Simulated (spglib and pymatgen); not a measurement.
Sn₇Os₃ in Im-3m

Space group Im-3m (No. 229); a = b = c = 9.438 Å, α = β = γ = 90.00°

| atom | site | symmetry | x | y | z |
|---|---|---|---|---|---|
| Sn | 12d | -4m.2 | 0.0000 | 0.2500 | 0.5000 |
| Sn | 16f | .3m | 0.1605 | 0.1605 | 0.1605 |
| Os | 12e | 4m.m | 0.0000 | 0.0000 | 0.3438 |

**Question.** What layers does a cut along (111) meet, and what is the surface unit cell?

**Answer.** Surface mesh 13.348 Å × 13.348 Å, angle 120.0°, area 154.29 Å². The stacking repeats (up to a lateral shift) every 2.725 Å. Layers (atoms within 0.1 Å grouped), per mesh:

| layer | height (Å) | atoms | gap to next (Å) |
|---|---|---|---|
| 1 | 0.00 | Sn | 0.20 |
| 2 | 0.20 | Sn | 0.76 |
| 3 | 0.96 | Os3 Sn3 | 0.50 |
| 4 | 1.46 | Sn6 | 0.50 |
| 5 | 1.96 | Sn3 Os3 | 0.76 |

The structure is the DFT-relaxed one (GGA, GGA+U or r2SCAN) of Materials Project entry mp-2729. Worked out with spglib and pymatgen to 0.01 Å.
